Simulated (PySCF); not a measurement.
Stepwise substitution at one centre (Si F-Cl). Gas-phase values, no solvent. Strings in code marks are SMILES.

The four lowest singlet excitations (Tamm–Dancoff). Computed with ωB97X-D3(BJ)/def2-TZVP // PBE0-D3(BJ)/def2-TZVP run with PySCF 2.14.0. Excitations are Tamm–Dancoff values on a coarser integration grid. The basis has no diffuse functions, so Rydberg states are missing or too high.

| state | energy (eV) | wavelength (nm) | oscillator strength |
|---|---|---|---|
| S1 | 9.63 | 129 | 0.029 |
| S2 | 9.63 | 129 | 0.029 |
| S3 | 10.64 | 117 | 0.000 |
| S4 | 10.74 | 115 | 0.000 |

Task: Identify which member gives these states.
A) `F[Si](F)(F)Cl`
B) `F[Si](F)(Cl)Cl`
C) `F[Si](Cl)(Cl)Cl`
D) `Cl[Si](Cl)(Cl)Cl`

Result: A, `F[Si](F)(F)Cl`
